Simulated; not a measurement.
Some atoms of an NVE trajectory of composition SiGe, cell Si32Ge32, brought to this temperature after a much hotter stage, at a temperature that wasn't checked against the liquidus, so perhaps supercooled [in the run: it was liquid; mean temperature 1341 K (target 1350 K); density 3.88 g/cm³; mean pressure -0.5 GPa against a target of 0]; time step 2.0 fs, velocity Verlet. Level of theory: PBE (plane waves, PAW). On the run's last frame a denser k-mesh moved the forces by 0.104 eV/Å rms, the static pressure by 0.06 GPa and the free energy by 6 meV/atom, which is about how far such values are converged.

| atom | mass (u) | x y z (Å) | v (Å/fs) | F (eV/Å) |
|---|---|---|---|---|
| Ge40 | 72.630 | 1.35936 5.37282 6.17379 | 0.004066 0.000509 -0.004298 | 0.0962 -0.5699 0.1511 |
| Ge50 | 72.630 | 0.88078 -2.85767 6.79036 | -0.002890 0.003359 0.008664 | 0.4885 0.6198 0.3538 |
| Ge52 | 72.630 | 1.32280 -2.14441 -0.81019 | -0.003084 0.004287 -0.000303 | 0.0835 1.0519 -0.0007 |
| Ge57 | 72.630 | 14.60573 5.25340 4.73096 | 0.003620 -0.000717 -0.003019 | 0.9779 -0.3316 0.6316 |

Give their positions one step later.

x' = x + vΔt + FΔt²/(2m), with 1 eV/(Å·u) = 0.0096485 Å/fs².
```tsv
atom	x' y' z' (Å)
Ge40	1.36752 5.37368 6.16524
Ge50	0.87513 -2.85078 6.80778
Ge52	1.31666 -2.13555 -0.81080
Ge57	14.61323 5.25187 4.72509
```
